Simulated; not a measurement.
# GaGeHPb (built on the sites of a database entry of CaGaGeH): a soft mode frozen in, part 3 of 3

Which phase does GaGeHPb (built on the sites of a database entry of CaGaGeH) fall into along its unstable mode, and how much energy does it gain?

DFT PBEsol, scalar-relativistic, plane waves, PAW.

So far. Step 5 (Energy along the mode, all amplitudes (two of the runs …): The lowest of the steps tried is at 0.08 Å, 0.119 meV/atom below the parent; the bottom of the well need not coincide with a step. Step 7 (The new phase in its own primitive cell): The largest force component left is 0.89 meV/Å and the pressure is 0.000 GPa, within the tolerances set. The cell now holds 18.59 Å³/atom.

The structure was built from a prototype and need not be the compound's stable phase.

**8. Modes of the new phase**

A relaxed structure may still be a saddle point, so its zone-centre modes are computed. No field response is asked, since the mesh shows no gap.

input.yaml

```yaml
crystal:
  lattice:
    - [3.719796842, -2.0789668269, 0.0013163336]
    - [3.719796842, 2.0789668269, 0.0013163336]
    - [-0.0327820629, 0.0, 4.8086328302]
  atoms:
    - { symbol: Pb, position: [0.6926560109, 0.6926560109, 0.0080570842] }
    - { symbol: Ga, position: [0.9897902846, 0.9897902846, 0.5609342372] }
    - { symbol: Ge, position: [0.3146665413, 0.3146665413, 0.4266761585] }
    - { symbol: H, position: [0.9832519762, 0.9832519762, 0.9231325202] }
kpoints:
  mp_grid: { grid: [12, 12, 10] }
hamiltonian:
  xc: pbesol
scf:
  occupations: { method: methfessel_paxton, width: 0.2 }
output:
  eigenvalues: true
phonons:
  method: dfpt
```

Started as:

```console
$ dft run input.yaml --threads 8 --pin off --max-ram 14336MiB --backend cpu --events-out ev --progress --plain --runs-dir out
```

Numbers of over 12 decimals in the logs are rounded to 6 here.

The log of the run:

```text
zone centre: on kpoints.mp_grid the ground state, and the responses unless they are solved on pairs of k-points, stand on 398 of the mesh's 1440 k-points, reduced under 2 symmetry operations, with k and −k counted as one. Each operation leaves every solved displacement unchanged or reverses it
[...]
Crystal: 4 atoms, lattice volume = 74.374 Å³
Basis set: ecut = 420 eV, 1463 PW (Γ), exchange–correlation on 60×60×72 points (8 copies of the dense FFT grid, shifted against one another)
Bands: 26, of which v1, the nominal top of the filled ones, is band 21 counted from 1 (20 counted from 0)
Symmetry: 2 space group operations
k-points: 398 of 1440 (time reversal used)
[...]
SCF iter   1: F=—  HF=-19766.587489 eV  |F-HF|=—  |Δ(HF+E_count)|=         —  Δρ=3.41e-3  dr2=1.00e-2  ethr=1.77e-3  ⟨swp⟩=5.9  Hψ=44177  notcnv=0
[...]
SCF iter  12: F=-19766.581873 eV  HF=-19766.581873 eV  |F-HF|=7.28e-12  |Δ(HF+E_count)|=  3.64e-12  S|Δr|=    0.00e0  Δρ=6.00e-8  dr2=4.05e-12  ethr=1.00e-12  ⟨swp⟩=6.9  Hψ=51951  notcnv=0
SCF 1 converged in 12 iterations: F = -19766.581873 eV  dr2 = 4.05e-12
[...]
DFPT response loops at Γ: preconditioner auto → Kerker (q_TF=auto, 2.480 Å⁻¹) (partly filled bands, converged f_vac=0.000); β = 1.00, the filter's whole step (`scf.mixing.beta` (0.50) is not read by the response loops under this deck's `scf.mixing.preconditioner`; to damp them name `kerker` or `kerker_dos`, under which they read `scf.mixing.beta`, and type it under 1.00, their step now; both keys bind the ground state too); Broyden in place of MSR1
SCF converged after 12 iterations
[...]
Free energy (F): -19766.581873 eV
[...]
Internal energy: -19766.582848 eV  (E = F + TS)
E sigma→0 (E₀):  -19766.582117 eV
Entropy (-TS):   0.000975 eV (0.244 meV/atom)
Fermi energy:    9.447835 eV
[...]
--- Band table (eV; the first three rows and the last of 398) ---
  k-point 0: bands = [... 17 lower, 4.6939, 8.5286, 8.9549, 9.0807, 10.1524, 10.7641, 10.8975, 14.7932, ... 1 higher]
  k-point 1: bands = [... 17 lower, 5.1305, 8.5999, 8.9859, 9.1087, 10.1677, 10.8012, 10.9511, 14.4839, ... 1 higher]
  k-point 2: bands = [... 17 lower, 5.9291, 8.8003, 9.0861, 9.1836, 10.2055, 10.9095, 11.1126, 13.8999, ... 1 higher]
  k-point 397: bands = [... 17 lower, 2.2380, 3.7327, 8.0576, 9.1119, 9.3744, 10.1810, 14.6980, 15.8194, ... 1 higher]
--- Phonons (Γ-DFPT): 12 representative perturbations + reference, on 398 of 1440 k-points (Σ response iterations 47) ---
  k mesh reduced under 2 symmetry operations, with k and −k counted as one. Each operation leaves every solved displacement unchanged or reverses it
  ASR residual: 3.223e-5 → 0.000e0 eV/Å²; symmetrization residual: 1.413e-6 eV/Å²
  ASR residual per site (eV/Å²): 3.22e-5 5.51e-6 5.83e-6 9.09e-6
[...]
non-analytic LO–TO correction: not included (Born effective charges unavailable; polar crystals: no LO–TO splitting at Γ)
```

Run time: 2 min. Hardware: 8 threads of AMD EPYC 7R13 (Zen 3), shared host; peak memory 2.9 GiB; 14 min of CPU time.

This step gave:

| Quantity | Value |
| --- | --- |
| sum-rule residual before enforcement | 3.22e-5 eV/Å² |
| point group | m |
| highest optical mode at the zone centre (no LO-TO term) | 1114 cm⁻¹ |
| lowest optical zone-centre mode | 19.29 cm⁻¹ |

Patterns of degenerate modes are one choice out of their space. The modes at Γ (shares of kinetic energy by element, %):

```
mode  frequency (cm⁻¹)  symmetry  Pb %  Ga %  Ge %  H %
   1               0.0  acoustic    59    20    21    0
   2               0.0  acoustic    59    20    21    0
   3               0.0  acoustic    59    20    21    0
   4              19.3       A''    41    27    31    1
   5              58.0        A'    39    24    37    0
   6              83.8        A'    41    24    35    1
   7             132.2        A'     1    55    43    0
   8             205.7       A''     0    53    45    1
   9             225.4        A'     0    56    44    0
  10             433.1       A''     0     0     2   98
  11             662.4        A'     0     0     0   99
  12            1113.8        A'     0     1     0   99
```

Displacements in mode 4 (19.3 cm⁻¹), the largest set to 1:
```
Pb1  0.00  0.42  0.00
Ga2  0.00 -0.59  0.00
Ge3  0.00 -0.63  0.00
H4   0.00 -1.00  0.00
```

Displacements in mode 5 (58.0 cm⁻¹), the largest set to 1:
```
Pb1  0.64  0.00 -0.08
Ga2 -0.86  0.00 -0.11
Ge3 -1.00  0.00  0.32
H4  -0.10  0.00  0.02
```

Before it was imposed, the acoustic sum rule was missed by 3.2e-5 eV/Å². Small misses are needed for a sound result but don't prove that mesh and cutoff are converged. The lowest optical mode is real, 19.3 cm⁻¹.

**9. Summary of results**

| Quantity | Value |
| --- | --- |
| unstable mode of the parent | q = (0, 0, 0), 30i cm⁻¹ |
| depth at the lowest point sampled | 0.119 meV/atom |
| largest atomic shift at that point | 0.08 Å |
| space group reached (within 0.01 Å) | Cm |
| energy gained over the parent (first relaxation, on the mesh of the frozen mode) | 1.95 meV/atom |
| volume per atom, phase reached | 18.6 Å³ |
| lowest optical zone-centre mode, phase reached | 19.3 cm⁻¹ |
| highest optical mode at the zone centre (no LO-TO term), phase reached | 1114 cm⁻¹ |

In words: Along this mode the structure falls into Cm, 1.95 meV/atom below the parent. At the parent's cell the well is 0.119 meV/atom deep on the steps tried, with its lowest point at a shift of 0.08 Å. Relaxing atoms and cell changes the gain by +1.83 meV/atom against the lowest step (energies at zero smearing). Most of the total comes from this relaxation. The new phase has no imaginary mode at the zone centre of its cell; other wavevectors were not checked. How so shallow a well moves with the k mesh was not tested. Each path keeps the symmetry of its pattern, so a lower phase may lie along a pattern not tried. With no gap, or one that is small against the smearing, the frequencies hang on the k mesh and the smearing, most of all near Kohn anomalies. Spin-orbit coupling is left out, which can matter for the heavy elements here. A phonon run warned that its eigensolver left some bands unconverged in a pass. The starting cell was built on a prototype and not taken from a measurement, so the phase need not exist.

[Logs are printed without paths, hosts, clocks, repeated set-up lines and the standing remarks that a program may print on its own settings, such as how far it seeks lower states.]

[Hosts, paths, dates, database ids (printed as entryN), source tags and the programs' standing remarks are cut or masked in the printed files.]
